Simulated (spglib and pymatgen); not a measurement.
Cs2NaMnF6 structure problem

A powder of Cs2NaMnF6 is cubic.

Simulated powder pattern, Cu Kα, λ = 1.54184 Å (kinematic, ideal powder, no thermal factors, no anomalous dispersion; the 18 strongest lines at most, above 1 %, up to 2θ = 90°):

```tsv
2θ (°)	I/Imax (%)
17.27	6.8
19.96	23
28.38	100
34.94	35
40.57	41
45.61	13
50.25	39
53.53	1.6
58.72	24
62.66	6.9
66.48	19
70.18	11
73.80	7.5
77.36	2.8
80.87	21
87.79	3.5
```

Question: What lattice and cell parameters give these lines?

Answer: With 1/d² = (h² + k² + l²)/a², the values of sin²θ stand in the ratios 3 : 4 : 8 : 12 : 16 : 20 : 24 : 27 : 32 : 36 : 40 : 44 : 48 : 52 : 56 : 64. Centring F, a = b = c = 8.8952 Å, α = β = γ = 90.00°. Lines: 17.27° (111), 19.96° (200), 28.38° (220), 34.94° (222), 40.57° (400), 45.61° (420), 50.25° (422), 53.53° (511)+(333), 58.72° (440), 62.66° (442)+(600), 66.48° (620), 70.18° (622), 73.80° (444), 77.36° (640), 80.87° (642), 87.79° (800). The structure behind the pattern has space group Fm-3m (No. 225); the lines alone need not fix it.

Coordinates from mp-554302 of the Materials Project (computed, not measured). Analysis: spglib and pymatgen, 0.01 Å.
